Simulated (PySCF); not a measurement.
Gas-phase reaction: ZnI₂ + 2 H = Zn + 2 HI

Method: PySCF energies plus ideal-gas RRHO corrections (1 bar). † marks an energy on the PBE0/def2-TZVP geometry and frequencies; other levels use their own. MP2 and CCSD(T) freeze the core. Open shells (unrestricted): H (multiplicity 2); the rest are closed-shell singlets. I: scalar-relativistic def2 core potential, no spin-orbit coupling. Zn: all electrons, no relativistic terms. MP2 isn't extrapolated to the basis-set limit. CCSD(T) isn't extrapolated to the basis-set limit.

```json
[
 {"level": "BLYP/def2-TZVP†", "ΔH°(298 K), kJ": "(withheld)"},
 {"level": "CCSD(T)/def2-SVP†", "ΔH°(298 K), kJ": "-178"},
 {"level": "MP2/def2-TZVPP†", "ΔH°(298 K), kJ": "-284"},
 {"level": "PBE0/def2-QZVP†", "ΔH°(298 K), kJ": "-149"},
 {"level": "PBE0/def2-TZVP", "ΔH°(298 K), kJ": "-152"},
 {"level": "LDA/def2-TZVP†", "ΔH°(298 K), kJ": "(withheld)"},
 {"level": "ωB97X-V/def2-TZVP†", "ΔH°(298 K), kJ": "(withheld)"}
]
```

Question: Complete the blanks.

Answer: 
- BLYP/def2-TZVP†, ΔH°(298 K), kJ: -227
- LDA/def2-TZVP†, ΔH°(298 K), kJ: -186
- ωB97X-V/def2-TZVP†, ΔH°(298 K), kJ: -153
